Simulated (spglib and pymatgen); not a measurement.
Space group Cmcm (No. 63); a = 4.068 Å, b = 12.202 Å, c = 8.853 Å, α = β = γ = 90.00°

| atom | site | symmetry | x | y | z |
|---|---|---|---|---|---|
| Te | 8f | m.. | 0.0000 | 0.3922 | 0.0522 |
| Au | 4c | m2m | 0.0000 | 0.0852 | 0.7500 |
| Cl | 4c | m2m | 0.0000 | 0.1658 | 0.2500 |

Generate every atomic position in the conventional cell.

16 atoms, in fractional coordinates:

```
atom       x       y       z
----  ------  ------  ------
Te    0.0000  0.3922  0.0522
Te    0.0000  0.3922  0.4478
Te    0.0000  0.6078  0.5522
Te    0.0000  0.6078  0.9478
Te    0.5000  0.1078  0.5522
Te    0.5000  0.1078  0.9478
Te    0.5000  0.8922  0.0522
Te    0.5000  0.8922  0.4478
Au    0.0000  0.0852  0.7500
Au    0.0000  0.9148  0.2500
Au    0.5000  0.4148  0.2500
Au    0.5000  0.5852  0.7500
Cl    0.0000  0.1658  0.2500
Cl    0.0000  0.8342  0.7500
Cl    0.5000  0.3342  0.7500
Cl    0.5000  0.6658  0.2500
```

The structure is the DFT-relaxed one (GGA, GGA+U or r2SCAN) of Materials Project entry mp-27490. (spglib and pymatgen; tolerance 0.01 Å.)
